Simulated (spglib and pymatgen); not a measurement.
# Tb(SiNi5)2: a form to analyse

This cell was written in a non-standard basis with a shifted origin.

```cif
data_Ni20Si4Tb2
_chemical_formula_sum 'Ni20 Si4 Tb2'
_space_group_name_H-M_alt 'P 1'
_space_group_IT_number 1
_cell_length_a 4.63398
_cell_length_b 9.32843
_cell_length_c 9.32843
_cell_angle_alpha 104.286
_cell_angle_beta 60.214
_cell_angle_gamma 119.786
loop_
_space_group_symop_operation_xyz
  'x, y, z'
loop_
_atom_site_label
_atom_site_type_symbol
_atom_site_fract_x
_atom_site_fract_y
_atom_site_fract_z
_atom_site_occupancy
Ni1 Ni 0.22192 0.46541 0.71581 1
Ni2 Ni 0.22192 0.69094 0.94134 1
Ni3 Ni 0.76434 0.96541 0.21581 1
Ni4 Ni 0.67612 0.61199 0.44134 1
Ni5 Ni 0.76434 0.19094 0.44134 1
Ni6 Ni 0.31328 0.96541 0.66687 1
Ni7 Ni 0.67612 0.96541 0.79476 1
Ni8 Ni 0.15224 0.11199 0.94134 1
Ni9 Ni 0.15224 0.46541 0.29476 1
Ni10 Ni 0.38296 0.31883 0.44134 1
Ni11 Ni 0.31328 0.73988 0.44134 1
Ni12 Ni 0.76760 0.21541 0.19134 1
Ni13 Ni 0.26760 0.71541 0.19134 1
Ni14 Ni 0.77086 0.46541 0.16687 1
Ni15 Ni 0.85908 0.46541 0.58792 1
Ni16 Ni 0.76760 0.71541 0.69134 1
Ni17 Ni 0.26760 0.21541 0.69134 1
Ni18 Ni 0.77086 0.23988 0.94134 1
Ni19 Ni 0.85908 0.81883 0.94134 1
Ni20 Ni 0.38296 0.96541 0.08792 1
Si1 Si 0.26760 0.71541 0.69134 1
Si2 Si 0.76760 0.21541 0.69134 1
Si3 Si 0.26760 0.21541 0.19134 1
Si4 Si 0.76760 0.71541 0.19134 1
Tb1 Tb 0.04762 0.96541 0.44134 1
Tb2 Tb 0.48758 0.46541 0.94134 1
```

Q: Determine the space group and list the independent atoms.

A: Tetragonal, point group 4/mmm, Pearson symbol tP26; the primitive cell holds 26 atoms. Sites, in one of the equivalent choices of origin:

Space group P4/nmm, origin choice 1 (No. 129); a = b = 8.0960 Å, c = 4.6340 Å, α = β = γ = 90.00°

```tsv
atom	site	symmetry	x	y	z
Tb	2c	4mm	0.0000	0.5000	0.2200
Si	4e	..2/m	0.2500	0.2500	0.5000
Ni	4d	..2/m	0.2500	0.2500	0.0000
Ni	8i	.m.	0.2745	0.0000	0.2712
Ni	8i	.m.	0.0000	0.1466	0.2381
```

The structure is the DFT-relaxed one (GGA, GGA+U or r2SCAN) of Materials Project entry mp-21601. By spglib and pymatgen, symprec 0.01 Å.
